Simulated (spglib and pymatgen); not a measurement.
```cif
data_Ge16Ir8Nd8
_chemical_formula_sum 'Nd8 Ge16 Ir8'
_space_group_name_H-M_alt 'Immm'
_space_group_IT_number 71
_space_group_name_Hall '-I 2 2'
_cell_length_a 4.37326
_cell_length_b 8.95126
_cell_length_c 16.22493
_cell_angle_alpha 90.000
_cell_angle_beta 90.000
_cell_angle_gamma 90.000
loop_
_atom_site_label
_atom_site_type_symbol
_atom_site_symmetry_multiplicity
_atom_site_Wyckoff_symbol
_atom_site_fract_x
_atom_site_fract_y
_atom_site_fract_z
_atom_site_occupancy
Nd1 Nd 4 j 0.00000 0.50000 0.20671 1
Nd2 Nd 4 g 0.00000 0.25991 0.00000 1
Ge1 Ge 4 i 0.00000 0.00000 0.42267 1
Ge2 Ge 4 j 0.50000 0.00000 0.07814 1
Ge3 Ge 8 l 0.00000 0.15508 0.19929 1
Ir1 Ir 8 l 0.00000 0.25314 0.35360 1
```

Question: Decompose the zone-centre vibrations into irreducible representations and say which are IR or Raman active.

Answer: Point group mmm, 16 atoms in the primitive cell, 48 modes. Γ = 8Ag + 3B1g + 5B2g + 8B3g + 2Au + 8B1u + 8B2u + 6B3u. Acoustic: B1u + B2u + B3u. IR active: 7B1u + 7B2u + 5B3u. Raman active: 8Ag + 3B1g + 5B2g + 8B3g. Silent: 2Au. (Labels as in phonopy's character tables, standard setting.)

Structure: Materials Project mp-542593, relaxed with DFT. By spglib and pymatgen, symprec 0.01 Å.
